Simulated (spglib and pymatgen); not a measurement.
A powder of Mg3Zn is hexagonal.

Simulated powder pattern, Cu Kα, λ = 1.54184 Å (kinematic, ideal powder, no thermal factors, no anomalous dispersion; the 18 strongest lines at most, above 1 %, up to 2θ = 90°):

```
2θ (°)  I/Imax (%)
------  ----------
16.68           16
25.03           28
29.09           14
33.72           25
37.57           24
38.75          100
41.37          3.2
48.21          6.7
49.18           11
51.37           14
51.58          2.7
60.31           17
66.33          3.5
68.59           17
73.27           18
74.02           13
76.18          2.7
83.13          3.1
```

**Question.** What lattice and cell parameters give these lines?

**Answer.** Centring P, a = 6.139 Å, b = 6.139 Å, c = 4.787 Å, α = 90.00°, β = 90.00°, γ = 120.00°. Lines: 16.68° (1 0 -1 0), 25.03° (1 0 -1 1), 29.09° (1 1 -2 0), 33.72° (2 0 -2 0), 37.57° (0002), 38.75° (2 0 -2 1), 41.37° (1 0 -1 2), 48.21° (1 1 -2 2), 49.18° (2 1 -3 1), 51.37° (2 0 -2 2), 51.58° (3 0 -3 0), 60.31° (2 2 -4 0), 66.33° (3 1 -4 1), 68.59° (2 0 -2 3), 73.27° (2 2 -4 2), 74.02° (4 0 -4 1), 76.18° (2 1 -3 3), 83.13° (4 0 -4 2). The structure behind the pattern has space group P6₃/mmc (No. 194); the lines alone need not fix it.

Coordinates from mp-1094451 of the Materials Project (computed, not measured). By spglib and pymatgen, symprec 0.01 Å.
